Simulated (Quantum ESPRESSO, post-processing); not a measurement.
# Complex bands of TlMgBr3 (cubic perovskite type) under compression and tension, part 4 of 4

Wanted: energy, gap and decay constants of TlMgBr3 (cubic perovskite type) over a range of lattice constants.

Quantum ESPRESSO 7.5; plane-wave DFT, PBE, GBRV ultrasoft pseudopotentials.

So far. Step 6 (SCF with pw.x, a = 5.387 Å): The run needed 11 iterations to bring the estimated error under 1e-09 Ry.

The structure was built from a prototype and need not be the compound's stable phase.

### 10. Self-consistent run, a = 5.711 Å

a4.scf.in

```
&control
  prefix = 'a4.scf'
  outdir = './out'
  pseudo_dir = './pseudo'
  calculation = 'scf'
  tprnfor = .true.
/
&system
  ibrav = 0
  nat = 5
  ntyp = 3
  ecutwfc = 40
  ecutrho = 200
  occupations = 'fixed'
  nbnd = 26
/
&electrons
  conv_thr = 1e-09
  mixing_beta = 0.6
  electron_maxstep = 120
/
ATOMIC_SPECIES
  Tl  204.3800  tl_pbe_v1.2.uspp.F.UPF
  Br  79.9040  br_pbe_v1.4.uspp.F.UPF
  Mg  24.3050  mg_pbe_v1.4.uspp.F.UPF
CELL_PARAMETERS angstrom
  5.71100000000000 0.00000000000000 0.00000000000000
  0.00000000000000 5.71100000000000 0.00000000000000
  0.00000000000000 0.00000000000000 5.71100000000000
ATOMIC_POSITIONS crystal
  Tl  0.000000000000 0.000000000000 0.000000000000
  Br  0.500000000000 0.500000000000 0.000000000000
  Mg  0.500000000000 0.500000000000 0.500000000000
  Br  0.500000000000 0.000000000000 0.500000000000
  Br  0.000000000000 0.500000000000 0.500000000000
K_POINTS automatic
  6 6 6 0 0 0
```

The run is started by

```
OMP_NUM_THREADS=1 mpirun -n 4 pw.x -nk 4 -in a4.scf.in > a4.scf.out
```

The program printed:

```text
[banner, memory and clock lines left out]
Program PWSCF v.7.5 starts
[...]
Message from routine setup:
[...]
number of electrons       =        44.00
     number of Kohn-Sham states=           26
     kinetic-energy cutoff     =      40.0000  Ry
     charge density cutoff     =     200.0000  Ry
[...]
number of k points=    20
[...]
Dense  grid:    60245 G-vectors     FFT dimensions: (  50,  50,  50)
[...]
negative rho (up, down):  5.243E-02 0.000E+00
     Starting wfcs are   26 randomized atomic wfcs
[...]
negative rho (up, down):  5.187E-02 0.000E+00
[...]
estimated scf accuracy    <       0.23737036 Ry
[...]
negative rho (up, down):  5.180E-02 0.000E+00
[...]
estimated scf accuracy    <       0.02511949 Ry
[...]
negative rho (up, down):  5.181E-02 0.000E+00
[...]
estimated scf accuracy    <       0.00223116 Ry
[...]
negative rho (up, down):  5.160E-02 0.000E+00
[...]
estimated scf accuracy    <       0.00021968 Ry
[...]
negative rho (up, down):  5.146E-02 0.000E+00
[...]
estimated scf accuracy    <       0.00001862 Ry
[...]
negative rho (up, down):  5.142E-02 0.000E+00
[...]
estimated scf accuracy    <       0.00000441 Ry
[...]
negative rho (up, down):  5.142E-02 0.000E+00
[...]
estimated scf accuracy    <       0.00000026 Ry
[...]
negative rho (up, down):  5.142E-02 0.000E+00
[...]
estimated scf accuracy    <       0.00000002 Ry
[...]
negative rho (up, down):  5.142E-02 0.000E+00
[...]
estimated scf accuracy    <          2.4E-09 Ry
[...]
negative rho (up, down):  5.142E-02 0.000E+00
[...]
highest occupied, lowest unoccupied level (ev):     1.5143    3.5392
!    total energy              =    -411.23627605 Ry
     estimated scf accuracy    <          1.3E-10 Ry
[...]
one-electron contribution =    -179.00208161 Ry
     hartree contribution      =     102.73141246 Ry
     xc contribution           =    -157.20535832 Ry
     ewald contribution        =    -177.76024858 Ry
     convergence has been achieved in  10 iterations
     negative rho (up, down):  5.142E-02 0.000E+00
[...]
Total force =     0.000000     Total SCF correction =     0.000000
[...]
```

It took 20 s on 4 MPI ranks of Arm Neoverse V1, shared host; peak memory 0.43 GiB; 81 s of CPU time.

This step gave:

```
free energy                          : -5595.1546 eV
valence top, on the run's zero       : 1.514 eV
conduction bottom, on the run's zero : 3.539 eV
gap by band count                    : 2.025 eV
```

### 11. Complex bands with pwcond.x, a = 5.711 Å

a4.cbs.in

```
&inputcond
  outdir = './out'
  prefixl = 'a4.scf'
  band_file = 'a4.cbs'
  ikind = 0
  ewind = 4.0
  epsproj = 1e-05
  nz1 = 7
  energy0 = 5.98
  denergy = -0.23
/
3
  0.00000000 0.00000000 1.00000000
  0.50000000 0.00000000 1.00000000
  0.50000000 0.50000000 1.00000000
31
```

The run is started by

```
OMP_NUM_THREADS=1 mpirun -n 4 pwcond.x -in a4.cbs.in > a4.cbs.out
```

The program printed:

```text
[banner, memory and clock lines left out]
Program PWCOND v.7.5 starts
[citation notice left out]

[...]
./out/a4.scf.save/

[...]
negative rho (up, down):  5.142E-02 0.000E+00
     Reading collected, re-writing distributed wavefunctions

===== INPUT FILE containing the left lead =====

     GEOMETRY:

     lattice parameter (alat)  =      10.7922  a.u.
     the volume                =    1256.9936 (a.u.)^3
     the cross section         =     116.4721 (a.u.)^2
     l of the unit cell        =       1.0000 (alat)
[...]
---  ie =         30  ik =          3
 Nchannels of the left tip =            2
 Right moving states:
   k1(2pi/a)   k2(2pi/a)   E-Ef (eV)
   0.0725886  -0.0000000  -0.6900000
   0.0725886  -0.0000000  -0.6900000
 Left moving states:
   k1(2pi/a)   k2(2pi/a)   E-Ef (eV)
  -0.0725883  -0.0000000  -0.6900000
  -0.0725883  -0.0000000  -0.6900000

---  E-Ef =   -0.9200000  k =    0.5000000   0.5000000
---  ie =         31  ik =          3
 Nchannels of the left tip =            1
 Right moving states:
   k1(2pi/a)   k2(2pi/a)   E-Ef (eV)
   0.3987010   0.0000000  -0.9200000
 Left moving states:
   k1(2pi/a)   k2(2pi/a)   E-Ef (eV)
  -0.3987010   0.0000000  -0.9200000

[...]
```

Wall time 8.4 min (4 MPI ranks); peak memory 0.47 GiB.

This step gave:

| Quantity | Value |
| --- | --- |
| peak of the smallest κ at the zone centre | 0.248 Å⁻¹ |
| energy of the peak at the zone centre | 0.46 eV |
| peak of the smallest κ at (1/2, 0) | 0.391 Å⁻¹ |
| peak of the smallest κ at (1/2, 1/2) | 0.407 Å⁻¹ |

K across = (0, 0) in the cell's reciprocal vectors; values within 0.0025 1/Å of each other count once, columns are sorted by size at each energy, a dash where no further value was kept. The Im kz of the slowest decaying states by energy, zero at the highest filled level of the SCF mesh:

```tsv
energy (eV)	decay 1 (Å⁻¹)	decay 2 (Å⁻¹)	decay 3 (Å⁻¹)
-0.92	0.087	0.251	0.449
-0.69	0.114	0.203	0.486
-0.46	0.038	0.064	0.262
-0.23	0.183	0.28	0.35
0.00	0.224	0.361	0.375
0.23	0.242	0.39	0.415
0.46	0.248	0.398	0.455
0.69	0.246	0.4	0.486
0.92	0.237	0.398	0.511
1.15	0.222	0.393	0.531
1.38	0.198	0.384	0.547
1.61	0.165	0.371	0.561
1.84	0.114	0.355	0.571
2.07	0.334	0.58	0.617
2.30	0.31	0.586	0.614
2.53	0.28	0.591	0.604
2.76	0.242	0.58	0.595
2.99	0.192	0.553	0.594
3.22	0.114	0.52	0.584
3.45	0.036	0.482	0.574
3.68	0.435	0.562	0.599
3.91	0.376	0.549	0.599
4.14	0.097	0.296	0.534
4.37	0.131	0.159	0.518
4.60	0.152	0.501	0.594
4.83	0.165	0.482	0.569
5.06	0.074	0.148	0.173
5.29	0.114	0.176	0.22
5.52	0.135	0.175	0.251
5.75	0.147	0.171	0.264
5.98	0.151	0.163	0.265
```

### 12. The series side by side

Energy, gap and decay by lattice constant:

```tsv
a (Å)	energy over the lowest (eV a cell)	gap on the mesh (eV)	slowest κ at mid-gap (1/Å)	at k across	peak of κ at the zone centre (1/Å)
5.064	0.385	3.26	0.275	the zone centre	0.286
5.226	0.059	2.95	0.277	the zone centre	0.295
5.387	0.000	2.62	0.262	the zone centre	0.280
5.549	0.135	2.31	-	-	-
5.711	0.408	2.02	0.231	the zone centre	0.248
```

### 13. By hand

Through 10 Å of barrier T ∝ exp(−2κd) is exp(−20 × 0.275) = 0.0041 at a = 5.064 Å and exp(−20 × 0.231) = 0.0099 at 5.711 Å, interfaces aside.

### 14. Results

```json
{"lattice constant of least energy": "5.348 Å", "at a = 5.064 Å: gap, slowest decay at mid-gap": "3.26 eV, 0.275 1/Å", "at a = 5.226 Å: gap, slowest decay at mid-gap": "2.95 eV, 0.277 1/Å", "at a = 5.387 Å: gap, slowest decay at mid-gap": "2.62 eV, 0.262 1/Å", "at a = 5.711 Å: gap, slowest decay at mid-gap": "2.02 eV, 0.231 1/Å"}
```

In words: At a = 5.387 Å, the point nearest the energy minimum, the gap is 2.62 eV and the slowest state decays with κ = 0.262 1/Å at mid-gap (PBE, GBRV ultrasoft). A third-order Birch-Murnaghan fit puts the least energy at a = 5.348 Å. As the lattice grows from 5.06 to 5.71 Å the gap falls (3.26 to 2.02 eV) and the slowest decay at mid-gap changes direction (0.275 to 0.231 1/Å). Of the three points across the current, the slowest decay belongs to the zone centre throughout. In a two-band model κ at mid-gap is 0.5123 √(m* E_g/4) with m* in electron masses; the values here ask for m* of 0.35 to 0.40, while κ/E_g runs from 0.084 to 0.114 1/(Å eV). κ at mid-gap is interpolated between grid points. Where the gap is indirect this mass is a fitting number, not a band mass. 1 of the lattice constants gave no usable decay constant. The cubic structure is imposed; its stability was not tested, and many such compounds tilt or take other structures. Only three points across the current were solved, and the gap is that of the SCF mesh. A semilocal gap is too small, and so are decay constants deep inside it. Spin-orbit coupling is left out; depending on the atoms that carry the levels of interest, it can split and shift them by tenths of an eV to an eV or more.

[Logs are printed without paths, hosts, clocks, repeated set-up lines and the standing remarks that a program may print on its own settings, such as how far it seeks lower states.]

[Hosts, paths, dates, database ids (printed as entryN), source tags and the programs' standing remarks are cut or masked in the printed files.]

[Maps of the electrostatic potential energy from the unnamed code leave out the sawtooth potential of an applied field or a dipole correction, so their vacuum need not be flat; planar profiles and work functions include it.]
